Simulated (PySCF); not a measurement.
Br3Si, SMILES Br[Si](Br)Br, multiplicity 2. Atoms are numbered in the order given.

```xyz
4

Br     1.8365     1.0603    -0.0866
Si     0.0000     0.0000     0.6495
Br    -1.8365     1.0603    -0.0866
Br     0.0000    -2.1206    -0.0866
```
Charge 0, spin multiplicity 2.

The structure is a stationary point at B3LYP-D3(BJ)/def2-SVP. The isomer is the one that the SMILES or the coordinates give; other isomers of the formula were not compared.

Method: PySCF with ωB97X/def2-TZVP.

The molecule is in vacuum.

| Item | Value |
|---|---|
| total energy | -8012.14863 hartree |
| point group | C3v |
| α spin, highest occupied and lowest empty level | -9.11 and 0.90 eV |
| β spin, highest occupied and lowest empty level | -10.93 and -2.21 eV |
| dipole moment | 0.53 D |
| quadrupole, principal values (traceless, Buckingham form, about the centre of nuclear charge) | -0.52, -0.52, 1.03 D·Å |
| mean static polarisability | 86.1 bohr³ (12.76 Å³) |
| polarisability, principal values | 61.8, 98.3, 98.3 bohr³ |
| ⟨S²⟩ | 0.755 (pure state 0.75) |
